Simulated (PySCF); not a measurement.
Gas-phase reaction: 4 ethylsilane + SiH₂ → 5 CH₃SiH₃ + C₃H₄ (allene)

Method: PySCF energies (xtb for GFN2) plus ideal-gas RRHO corrections (1 bar). † marks an energy on the PBE0/def2-TZVP geometry and frequencies; other levels use their own. CCSD(T) freezes the core. 6-31G* has spherical d functions here. All species are closed-shell singlets. B3LYP is the form with VWN-RPA correlation. CCSD(T) isn't extrapolated to the basis-set limit; its ΔH°(298 K) is -34.7 kJ in def2-SVP and -68.0 kJ in def2-TZVPP. The harmonic model lacks anharmonicity and excited electronic states, which grow with temperature; levels with a mode under 35 cm⁻¹ are left out. Internal rotation in ethylsilane, CH₃SiH₃ is treated as a harmonic vibration of one conformer, which makes the entropy rough.

ΔH° and ΔS° at 298 K: B3LYP/6-31G* -66 kJ, 121 J/K; CCSD(T)/def2-SVP† -35 kJ, 120 J/K; GFN2-xTB 23 kJ, 131 J/K.

Question: With the heat capacities included, give log10 K (1 bar) at 1000, 1200, 1400, 1800, 2500 K from B3LYP/6-31G*, CCSD(T)/def2-SVP†, GFN2-xTB.

Answer: 
| T (K) | B3LYP/6-31G* | CCSD(T)/def2-SVP† | GFN2-xTB |
|---|---|---|---|
| 1000 | 9.9 | 8.3 | 5.9 |
| 1200 | 9.4 | 8.0 | 6.1 |
| 1400 | 8.9 | 7.7 | 6.3 |
| 1800 | 8.3 | 7.4 | 6.5 |
| 2500 | 7.7 | 7.0 | 6.6 |
